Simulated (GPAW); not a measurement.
**Optical response of GeBi3**

Aim: the dielectric function of GeBi3, and the optical constants that follow from it.

Calculated with GPAW 26.7.0; DFT, PBE, plane-wave PAW (GPAW data sets), scalar-relativistic, RPA, optical limit.

**1. The structure**

It takes space group Fm-3m (No. 225, cubic). The conventional cell has a = 7.734 Å, b = 7.734 Å, c = 7.734 Å, α = 90.00°, β = 90.00°, γ = 90.00°. Nearest to Bi lie 8 Bi at 3.35 Å. Nearest to Bi lie 4 Ge at 3.35 Å and 4 Bi at 3.35 Å. Ge has 8 Bi at 3.35 Å nearest. Farther neighbours are not listed.

Coordinates:

```cif
data_structure
_symmetry_space_group_name_H-M 'Fm-3m'
_symmetry_Int_Tables_number 225
_cell_length_a 7.7336
_cell_length_b 7.7336
_cell_length_c 7.7336
_cell_angle_alpha 90.000
_cell_angle_beta 90.000
_cell_angle_gamma 90.000
_cell_volume 462.54
loop_
_atom_site_label
_atom_site_type_symbol
_atom_site_symmetry_multiplicity
_atom_site_Wyckoff_symbol
_atom_site_fract_x
_atom_site_fract_y
_atom_site_fract_z
_atom_site_occupancy
Bi1 Bi 4 b 0.50000 0.00000 0.00000 1
Bi2 Bi 8 c 0.25000 0.25000 0.75000 1
Ge1 Ge 4 a 0.00000 0.00000 0.00000 1
```

**2. Ground state**

First the ground state: is it a metal or has it a gap?

This step: DFT, PBE, plane-wave PAW (GPAW data sets), scalar-relativistic, ground state (GPAW 26.7.0).

Contents of gs.py:

```python
from ase import Atoms
from ase.dft.bandgap import bandgap
from gpaw import GPAW, PW, FermiDirac

atoms = Atoms(['Bi', 'Bi', 'Bi', 'Ge'],
              cell=[[0.000000000000, 3.866821000000, 3.866821000000],
                    [3.866821000000, 0.000000000000, 3.866821000000],
                    [3.866821000000, 3.866821000000, 0.000000000000]],
              scaled_positions=[[0.500000000000, 0.500000000000, 0.500000000000],
                                [0.750000000000, 0.750000000000, 0.750000000000],
                                [0.250000000000, 0.250000000000, 0.250000000000],
                                [0.000000000000, 0.000000000000, 0.000000000000]],
              pbc=[True, True, True])
atoms.calc = GPAW(mode=PW(450), xc='PBE', kpts={'size': (5, 5, 5), 'gamma': True},
                  occupations=FermiDirac(0.05), maxiter=150, txt='gs.txt')
print('energy (eV)', atoms.get_potential_energy())
print('Fermi level (eV)', atoms.calc.get_fermi_level())
print('valence electrons', atoms.calc.get_number_of_electrons())
print('gap (eV)', bandgap(atoms.calc, output=None)[0])
print('direct gap (eV)', bandgap(atoms.calc, direct=True, output=None)[0])
atoms.calc.write('gs.gpw')
```

Launch:

```console
OMP_NUM_THREADS=1 python gs.py
```

Numbers of over 12 decimals in the logs are rounded to 6 here.

What it wrote:

```text
__  _  _
 | _ |_)|_||  |
 |__||  | ||/\| - 26.7.0

Versions:
  Python: 3.12.14
  ASE:    3.29.0
  Numpy:  2.5.5
  Scipy:  1.18.1
  Libxc:  7.0.0

Input parameters:
  mode=PW(ecut=450.000000),
  kpts=MonkhorstPack(size=(5, 5, 5), gamma=True),
  maxiter=150,
  occupations=Occupations(name='fermi-dirac', width=0.05, fixmagmom=False),
  xc=XC(name='PBE')

Diagonalizing LCAO Hamiltonian
Converting LCAO to pw mode

                         Bi

                   Bi

             Bi

       Ge

Atoms  # Å, Bohr magnetons
|   | symbol |        x |        y |        z |    initial magnetic moments |
| 0 |     Bi | 3.866821 | 3.866821 | 3.866821 | ( 0.0000,  0.0000,  0.0000) |
| 1 |     Bi | 5.800231 | 5.800231 | 5.800231 | ( 0.0000,  0.0000,  0.0000) |
| 2 |     Bi | 1.933410 | 1.933410 | 1.933410 | ( 0.0000,  0.0000,  0.0000) |
| 3 |     Ge | 0.000000 | 0.000000 | 0.000000 | ( 0.0000,  0.0000,  0.0000) |

Unit cell  # Å
| periodic |        x |        y |        z |  lengths |    angles |
|      yes | 0.000000 | 3.866821 | 3.866821 | 5.468511 | 60.000000 |
|      yes | 3.866821 | 0.000000 | 3.866821 | 5.468511 | 60.000000 |
|      yes | 3.866821 | 3.866821 | 0.000000 | 5.468511 | 60.000000 |

Number of symmetries: 48
Symmetry operations  # r_c * U_cc + t_c -> r_c
|    | kind |            matrix            |
|  0 |  σ   |  1, 0, 0,  1, 0,-1,  1,-1, 0 |
|  1 |  C2  |  1, 0, 0,  1,-1, 0,  1, 0,-1 |
|  2 |  E   |  1, 0, 0,  0, 1, 0,  0, 0, 1 |
|  3 |  σ   |  1, 0, 0,  0, 0, 1,  0, 1, 0 |
|  4 |  C4  |  1, 0,-1,  1, 0, 0,  1,-1, 0 |
|  5 |  S6  |  1, 0,-1,  1,-1, 0,  1, 0, 0 |
|  6 |  σ   |  1, 0,-1,  0, 1,-1,  0, 0,-1 |
|  7 |  C3  |  1, 0,-1,  0, 0,-1,  0, 1,-1 |
|  8 |  S6  |  1,-1, 0,  1, 0, 0,  1, 0,-1 |
|  9 |  C4  |  1,-1, 0,  1, 0,-1,  1, 0, 0 |
| 10 |  C3  |  1,-1, 0,  0,-1, 1,  0,-1, 0 |
| 11 |  σ   |  1,-1, 0,  0,-1, 0,  0,-1, 1 |
| 12 |  σ   |  0, 1, 0,  1, 0, 0,  0, 0, 1 |
| 13 |  C4  |  0, 1, 0,  0, 1,-1, -1, 1, 0 |
| 14 |  C3  |  0, 1, 0,  0, 0, 1,  1, 0, 0 |
| 15 |  S6  |  0, 1, 0, -1, 1, 0,  0, 1,-1 |
| 16 |  C2  |  0, 1,-1,  1, 0,-1,  0, 0,-1 |
| 17 |  σ   |  0, 1,-1,  0, 1, 0, -1, 1, 0 |
| 18 |  S4  |  0, 1,-1,  0, 0,-1,  1, 0,-1 |
| 19 |  C4  |  0, 1,-1, -1, 1, 0,  0, 1, 0 |
| 20 |  C3  |  0, 0, 1,  1, 0, 0,  0, 1, 0 |
| 21 |  σ   |  0, 0, 1,  0, 1, 0,  1, 0, 0 |
| 22 |  S6  |  0, 0, 1,  0,-1, 1, -1, 0, 1 |
| 23 |  C4  |  0, 0, 1, -1, 0, 1,  0,-1, 1 |
| 24 |  S4  |  0, 0,-1,  1, 0,-1,  0, 1,-1 |
| 25 |  C3  |  0, 0,-1,  0, 1,-1,  1, 0,-1 |
| 26 |  C2  |  0, 0,-1,  0,-1, 0, -1, 0, 0 |
| 27 |  S6  |  0, 0,-1, -1, 0, 0,  0,-1, 0 |
| 28 |  S4  |  0,-1, 1,  1,-1, 0,  0,-1, 0 |
| 29 |  C4  |  0,-1, 1,  0, 0, 1, -1, 0, 1 |
| 30 |  C2  |  0,-1, 1,  0,-1, 0,  1,-1, 0 |
| 31 |  σ   |  0,-1, 1, -1, 0, 1,  0, 0, 1 |
| 32 |  C3  |  0,-1, 0,  1,-1, 0,  0,-1, 1 |
| 33 |  S6  |  0,-1, 0,  0, 0,-1, -1, 0, 0 |
| 34 |  S4  |  0,-1, 0,  0,-1, 1,  1,-1, 0 |
| 35 |  C2  |  0,-1, 0, -1, 0, 0,  0, 0,-1 |
| 36 |  C2  | -1, 1, 0,  0, 1, 0,  0, 1,-1 |
| 37 |  S6  | -1, 1, 0,  0, 1,-1,  0, 1, 0 |
| 38 |  S4  | -1, 1, 0, -1, 0, 1, -1, 0, 0 |
| 39 |  C3  | -1, 1, 0, -1, 0, 0, -1, 0, 1 |
| 40 |  S6  | -1, 0, 1,  0, 0, 1,  0,-1, 1 |
| 41 |  C2  | -1, 0, 1,  0,-1, 1,  0, 0, 1 |
| 42 |  C3  | -1, 0, 1, -1, 1, 0, -1, 0, 0 |
| 43 |  S4  | -1, 0, 1, -1, 0, 0, -1, 1, 0 |
| 44 |  C2  | -1, 0, 0,  0, 0,-1,  0,-1, 0 |
| 45 |  i   | -1, 0, 0,  0,-1, 0,  0, 0,-1 |
| 46 |  σ   | -1, 0, 0, -1, 1, 0, -1, 0, 1 |
| 47 |  C2  | -1, 0, 0, -1, 0, 1, -1, 1, 0 |

BZ-sampling:
  Number of BZ points: 125
  Number of IBZ points: 10

  Monkhorst-Pack size: [5, 5, 5]
  Monkhorst-Pack shift: [0, 0, 0]

K-points  # in reciprocal-cell coordinates
|   |                                coordinates |     weight |
| 0 | (  0.00000000,   0.00000000,   0.00000000) | 0.00800000 |
| 1 | (  0.20000000,   0.20000000,   0.00000000) | 0.04800000 |
| 2 | (  0.20000000,   0.20000000,   0.20000000) | 0.06400000 |
| 3 | (  0.40000000,   0.20000000,  -0.20000000) | 0.19200000 |
| 4 | (  0.40000000,   0.20000000,   0.20000000) | 0.09600000 |
| 5 | (  0.40000000,   0.40000000,  -0.40000000) | 0.19200000 |
| 6 | (  0.40000000,   0.40000000,  -0.20000000) | 0.09600000 |
| 7 | (  0.40000000,   0.40000000,   0.00000000) | 0.04800000 |
| 8 | (  0.40000000,   0.40000000,   0.20000000) | 0.19200000 |
| 9 | (  0.40000000,   0.40000000,   0.40000000) | 0.06400000 |

Plane wave coefficients: 2532
Cutoff: 450.000000 eV

Spin-components: 1 (collinear spins)
Bands:           31
Projectors:      23
Spin-degeneracy: 2
Datatype:        complex128

Parallelization:
  kpt:    1
  domain: 1
  band:   1

Density:
  Valence electrons: 49.0
  Components: 1
  Grid points: [27 27 27]
  Charge: 0.0  # |e|

Potential:
  Grid points: [27 27 27]

species:
  Bi:
    name:    Bismuth
    id:
    Z:       83.0
    valence: 15
    core:    68
    charge:  0.0  # [|e|]
    compensation charges:
      type: gauss
      rc: 0.38  # [Å]
      lmax: 2
    cutoffs:
      filter: 2.23  # [Å]
      core: 2.33  # [Å]
    projectors
    | kind |    occ | energy [eV] | rcut [Å] |
    |   6s |  2.000 |     -14.385 |    1.286 |
    |   6p |  3.000 |      -4.580 |    1.275 |
    |   5d | 10.000 |     -27.119 |    1.349 |
    |    s |        |      12.827 |    1.286 |
    |    p |        |      22.631 |    1.275 |
    |    d |        |       0.093 |    1.349 |

    Using partial waves for Bi as LCAO basis

  Ge:
    name:    Germanium
    id:
    Z:       32.0
    valence: 4
    core:    28
    charge:  0.0  # [|e|]
    compensation charges:
      type: gauss
      rc: 0.32  # [Å]
      lmax: 2
    cutoffs:
      filter: 1.77  # [Å]
      core: 3.42  # [Å]
    projectors
    | kind |    occ | energy [eV] | rcut [Å] |
    |   4s |  2.000 |     -11.726 |    1.005 |
    |   4p |  2.000 |      -3.896 |    1.005 |
    |    s |        |      15.485 |    1.005 |
    |    p |        |      23.315 |    1.005 |
    |    d |        |       0.000 |    1.005 |

    Using partial waves for Ge as LCAO basis

Reference energy: -1811642.786710  # eV

eigensolver:
  PPCG
  Converge bands: occupied
  niter=2

density mixing:
  MSR1-Mixer
  Pratt-step length: 0.05
  Maximum mixing coefficient: 0.75
  Old densities: 10
  SVD Regularization: 0.005
  Good broyden scale: 1.0
  Trust region scale: 1.0
  Backstep threshold: 4.0
  History deletion threshold: 6.0
  Fourier metric: weight=20.0, sigma=0.015

occupation numbers:
  Fermi-Dirac:
    width: 0.0500  # eV

poisson solver:
  ecut: 3600.000000  # eV

xc functional:
  name: PBE with 2 nearest neighbor stencil

convergence criteria:
- Maximum [total energy] change in last 3 cyles: 0.0005 eV / valence electron
- Maximum integral of absolute [dens]ity change: 0.0001 electrons / valence electron
- Maximum integral of absolute [eigenst]ate change: 4e-08 eV^2 / valence electron
maximum number of iterations: 150

SCF iterations
|iter     |      energy | eigst |  dens |
|iter:   1||  -17.629010 | -0.42 |       |
|iter:   2||  -17.631099 | -2.69 | -1.69 |
|iter:   3||  -17.622327c| -2.92 | -1.73 |
|iter:   4||  -17.627367c| -3.58 | -2.11 |
|iter:   5||  -17.629446c| -3.91 | -2.48 |
|iter:   6||  -17.629356c| -5.34 | -3.17 |
|iter:   7||  -17.629364c| -6.33 | -3.55 |
|iter:   8||  -17.629365c| -6.83 | -4.26c|
|iter:   9||  -17.629366c| -7.69c| -4.81c|

Converged in 9 steps
SCF loop duration: 16.140 s (1.793 s/step)
Energy contributions relative to reference atoms: (reference = -1811642.786710)

Energy contributions:
  Kinetic:          51.036906
  Coulomb:         -47.362199
  Zero:             -4.453298
  External:          0.000000
  Xc:              -16.837941
  Entropy:          -0.025666
  Spinorbit:         0.000000
  ----------------------------
  Free energy:     -17.642199
  Extrapolated:    -17.629366

dipole moment: (-25.368546, -25.368546, -25.368546)  # |e|*Ang

Fermi level: 7.688
Eigenvalues  # (at kpt = [0.000, 0.000, 0.000])
| band index |      eig [eV] | occ [0-2] |
|          0 |       -15.892 |     2.000 |
|        ... |               |           |
|         20 |         5.036 |     2.000 |
|         21 |         5.036 |     2.000 |
|         22 |         5.235 |     2.000 |
|         23 |         5.235 |     2.000 |
|         24 |         5.235 |     2.000 |
|         25 |         6.040 |     2.000 |
|         26 |         6.040 |     2.000 |
|         27 |         6.040 |     2.000 |
|         28 |        11.093 |     0.000 |
|         29 |        11.093 |     0.000 |
|         30 |        12.993 |     0.000 |

No gap
No difference between direct/indirect transitions

--- standard output ---
energy (eV) -17.629366
Fermi level (eV) 7.688020
valence electrons 49.0
gap (eV) 0.0
direct gap (eV) 0.0
```

Wall time 18 s (1 thread of Arm Neoverse V1, shared host); peak memory 0.17 GiB.

Numbers from this step:

| Quantity | Value |
| --- | --- |
| energy | -17.63 eV |
| Fermi energy | 7.688 eV |
| electrons | 49 |

There are states at the Fermi level within the smearing, so the occupations stay smeared and the carriers get a Drude term.

**3. Bands for the response**

At the fixed density, many empty bands are solved on the mesh of the response, since the spectrum sums over them.

This step: DFT, PBE, plane-wave PAW (GPAW data sets), scalar-relativistic, bands at fixed density (GPAW 26.7.0).

Contents of nscf.py:

```python
from ase.dft.bandgap import bandgap
from gpaw import GPAW, FermiDirac

calc = GPAW('gs.gpw').fixed_density(kpts={'size': (8, 8, 8), 'gamma': True}, nbands=85, convergence={'bands': 79},
                                    occupations=FermiDirac(0.05), txt='nscf.txt')
print('gap (eV)', bandgap(calc, output=None)[0])
print('direct gap (eV)', bandgap(calc, direct=True, output=None)[0])
print('top band over the Fermi level (eV)', min(calc.get_eigenvalues(kpt=k)[78] for k in range(len(calc.get_ibz_k_points()))) - calc.get_fermi_level())
calc.write('full.gpw', mode='all')
```

Launch:

```console
OMP_NUM_THREADS=1 python nscf.py
```

What it wrote:

```text
Diagonalizing LCAO Hamiltonian
Converting LCAO to pw mode
convergence criteria:
- Maximum integral of absolute [eigenst]ate change: 4e-08 eV^2 / valence electron
maximum number of iterations: 150

SCF iterations
|iter     |      energy | eigst |  dens |
|iter:   1||             | +3.45 |       |
|iter:   2||             | +2.23 |       |
|iter:   3||             | +1.27 |       |
|iter:   4||             | +0.24 |       |
|iter:   5||             | -0.59 |       |
|iter:   6||             | -1.24 |       |
|iter:   7||             | -1.88 |       |
|iter:   8||             | -2.44 |       |
|iter:   9||             | -3.05 |       |
|iter:  10||             | -3.62 |       |
|iter:  11||             | -4.28 |       |
|iter:  12||             | -4.87 |       |
|iter:  13||             | -5.51 |       |
|iter:  14||             | -6.10 |       |
|iter:  15||             | -6.67 |       |
|iter:  16||             | -7.18 |       |
|iter:  17||             | -7.46c|       |
SCF steps: 17
  __  _  _
 | _ |_)|_||  |
 |__||  | ||/\| - 26.7.0

Versions:
  Python: 3.12.14
  ASE:    3.29.0
  Numpy:  2.5.5
  Scipy:  1.18.1
  Libxc:  7.0.0

Input parameters:
  mode=PW(ecut=450.000000),
  convergence={'bands': 79},
  gpts=array([27, 27, 27]),
  kpts=MonkhorstPack(size=(8, 8, 8), gamma=True),
  maxiter=150,
  nbands=85,
  occupations=Occupations(name='fermi-dirac', width=0.05, fixmagmom=False),
  parallel={},
  xc=XC(name='PBE')

--- standard output ---
gap (eV) 0.0
direct gap (eV) 0.0
top band over the Fermi level (eV) 27.524846
```

It took 3.6 min on 1 thread; peak memory 0.29 GiB.

(Continued in part 2 of 2.)

[Machine, clock and banner lines and Python warnings are left out of the logs.]

[Logs are printed without paths, hosts, clocks, repeated set-up lines and the standing remarks that a program may print on its own settings, such as how far it seeks lower states.]

[Hosts, paths, dates, database ids (printed as entryN), source tags and the programs' standing remarks are cut or masked in the printed files.]
